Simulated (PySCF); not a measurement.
Gas-phase reaction: 2 InCl + H2 = InH + InHCl2

Method: PySCF energies plus ideal-gas RRHO corrections (1 bar). † marks an energy on the PBE0/def2-TZVP geometry and frequencies. CCSD(T) freezes the core. All species are closed-shell singlets. In: scalar-relativistic def2 core potential, no spin-orbit coupling. InH, InHCl2: computed as isolated molecules; such fragments, hydroxides, amides, oligomers or adducts are transient or little studied in the gas. CCSD(T) isn't extrapolated to the basis-set limit.

BLYP/def2-TZVP† gives ΔH°(298 K) = 200 kJ.

What do r2SCAN/def2-TZVP†, ωB97M-V/def2-TZVP†, CCSD(T)/def2-TZVPP† give?

r2SCAN/def2-TZVP†: 155 kJ; ωB97M-V/def2-TZVP†: 144 kJ; CCSD(T)/def2-TZVPP†: 150 kJ. For scale, ΔH°(298 K) is 200 kJ at this level, 144 kJ at ωB97M-V/def2-TZVP†, and runs from 129 to 200 kJ over the 18 levels computed.
